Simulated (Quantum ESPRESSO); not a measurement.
What a tighter setting buys: conv_thr, ZrO₂ (P1, 6 atoms in the cell)

```
ZrO2
1.0
    3.60017     0.00000     0.00000
    0.00000     3.60017     0.00000
    0.00000     0.00000     5.22516
Zr O
2 4
Direct
  0.00391   0.01563   0.00642
  0.51765   0.50137   0.50509
  0.01195   0.49069   0.29401
  0.97105   0.49596   0.81561
  0.50236   0.97851   0.19134
  0.49308   0.01784   0.68753
```

Method: PBEsol, GBRV 1.5 ultrasoft (PBESOL) pseudopotentials (plane waves; Quantum ESPRESSO).

Base settings: ecutwfc = 40 Ry; ecutrho = 320 Ry; occupations = fixed; potentials = {Zr: zr_pbesol_v1.uspp.F.UPF, O: o_pbesol_v1.2.uspp.F.UPF}; K_POINTS = automatic 6 6 4 1 1 1; nbnd = 28; conv_thr = 1e-11 Ry.

Misses are taken against the tightest run, 7.3e-14 Ry, which need not be fully converged itself. The energy is the free energy per atom.

The count of work is k-points × plane waves × bands × iterations; it is no time, and leaves out set-up, grids and terms that scale otherwise. Core times come from one kind of shared machine and are given to one figure; runs under 30 s give none.

The starting cell comes from a database of computed structures (which also holds hypothetical and non-ambient phases and stackings), without a prior relaxation at this level. Its atoms were displaced at random from the sites of space group no. 137. In the base run, forces exceed 1 eV/Å.

| conv_thr | energy less reference (meV/atom) | pressure less reference (GPa) | largest difference in the force on any atom (eV/Å) | count of work / reference | core time / reference (rough) |
|---|---|---|---|---|---|
| 0.0073 Ry | 7.08 | 5.56 | 0.411 | 0.25 | 0.3 |
| 0.00073 Ry | 0.86 | -3.29 | 0.050 | 0.35 | 0.5 |
| 7.3e-05 Ry | 0.01 | 0.16 | 0.015 | 0.45 | 0.6 |
| 7.3e-06 Ry | 0.01 | 0.16 | 0.015 | 0.45 | 0.6 |
| 7.3e-07 Ry | 0.00 | 0.05 | 0.000 | 0.60 | 0.6 |
| 7.3e-08 Ry | 0.00 | -0.01 | 0.001 | 0.65 | 0.7 |
| 7.3e-10 Ry | 0.00 | 0.00 | 0.000 | 0.75 | 0.8 |
| 1e-11 Ry | 0.00 | 0.00 | 0.000 | 0.80 | 0.9 |
| 7.3e-12 Ry | 0.00 | 0.00 | 0.000 | 0.90 | 0.8 |
| 7.3e-14 Ry | 0.00 | 0.00 | 0.000 | 1.0 | 1 |

Coarsest setting among those run that, with all tighter ones, holds the energy within 5 meV/atom of the reference: 0.00073 Ry, off by 0.86 meV/atom; its saving against the reference is no more than about a factor of 2 in time.

Coarsest setting among those run that, with all tighter ones, holds the energy within 0.5 meV/atom of the reference: 7.3e-05 Ry, off by 0.01 meV/atom; its saving against the reference is no more than about a factor of 2 in time.

The step from 0.0073 Ry to 7.3e-12 Ry: it takes the miss in the energy from 7.1 to 0.00 meV/atom, for 3.6 times the count of work and roughly 3 times the time.
